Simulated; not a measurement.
Job for the program: R-CCSD(T)/aug-cc-pV(T+d)Z on PH3 (SMILES P). Files ending in .json are basis or fitting sets from the Basis Set Exchange.

Input for the program:
```yaml
crystal:
  periodic: [false, false, false]
  atoms:
    - {symbol: P, position_ang: [-0.02085188, -0.23213060, 0.45187496]}
    - {symbol: H, position_ang: [0.04990903, -0.33485488, -0.96146036]}
    - {symbol: H, position_ang: [-1.43401755, -0.15796608, 0.48059110]}
    - {symbol: H, position_ang: [0.15194675, 1.17264521, 0.46321090]}
basis:
  gaussian:
    orbitals: aug-cc-pV_T+d_Z.json
magnetization: {spin_polarized: false}
correlation: {method: ccsd_t, electrons: outside_noble_gas}
scf: {lower_state_search: off}
```

Output:

```
WARN dft: RAYON_NUM_THREADS=1 ignored (pool sized by the plan → 1); use --threads N
Functional definition: HF
these checks for a lower state are left out or cut short: stability, starts, cluster_reference, orbital_swaps, neighbouring_geometries, increment
integrals: 0.20 GiB planned
685 factors; integrals over basis functions are off by at most 1.3e-3 eV
mean field: 0.20 GiB planned
mean field evaluation 1: about -9319.0167 eV, gradient 9.9e0 eV
mean field evaluation 2: about -9319.0168 eV, gradient 9.9e0 eV
mean field evaluation 4: about -9319.6350 eV, gradient 1.1e0 eV
mean field evaluation 8: about -9319.6440 eV, gradient 4.5e-4 eV
mean field -9319.64404636 eV, -342.4906016222 hartree, gradient 1.3e-6 eV, S^2 0.000000; 0 other end points of the search recorded, 0 dependent functions left out
5 core orbitals not correlated
reference -9319.64404636 eV, -342.4906016222 hartree; 4, 4 occupied and 115, 115 virtual orbitals, 685 factors
second order -4.71072333 eV of doubles, -0.00000000 eV of singles
coupled cluster: 0.49 GiB planned
cycle   1  -5.26014784 eV  change   -5.5e-1 eV  update   5.8e-2
cycle   2  -5.46654180 eV  change   -2.1e-1 eV  update   2.0e-2
cycle   3  -5.47873191 eV  change   -1.2e-2 eV  update   5.6e-3
cycle   4  -5.47668897 eV  change    2.0e-3 eV  update   1.9e-3
cycle   5  -5.47611336 eV  change    5.8e-4 eV  update   5.0e-4
cycle   6  -5.47610253 eV  change    1.1e-5 eV  update   1.5e-4
cycle   7  -5.47612190 eV  change   -1.9e-5 eV  update   4.9e-5
cycle   8  -5.47612417 eV  change   -2.3e-6 eV  update   1.5e-5
cycle   9  -5.47612196 eV  change    2.2e-6 eV  update   4.6e-6
perturbative correction -0.19410977 eV, -0.0071334026 hartree
Total energy: -9325.31427810 eV, -342.6989787952 hartree
Checks for a lower state left out: stability, starts, cluster_reference, orbital_swaps, neighbouring_geometries, increment
```

Self-consistency was reached.

Cost: very roughly 4 core-seconds.
